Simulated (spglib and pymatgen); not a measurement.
Space group P6/mmm (No. 191); a = 4.992 Å, b = 4.992 Å, c = 3.521 Å, α = 90.00°, β = 90.00°, γ = 120.00°

| atom | site | symmetry | x | y | z |
|---|---|---|---|---|---|
| Nd | 1a | 6/mmm | 0.0000 | 0.0000 | 0.0000 |
| Hg | 2d | -6m2 | 0.3333 | 0.6667 | 0.5000 |

### Question
Generate every atomic position in the conventional cell.

### Answer
3 atoms, in fractional coordinates:

| atom | x | y | z |
|---|---|---|---|
| Nd | 0.0000 | 0.0000 | 0.0000 |
| Hg | 0.3333 | 0.6667 | 0.5000 |
| Hg | 0.6667 | 0.3333 | 0.5000 |

Coordinates from mp-11468 of the Materials Project (computed, not measured). Analysis: spglib and pymatgen, 0.01 Å.
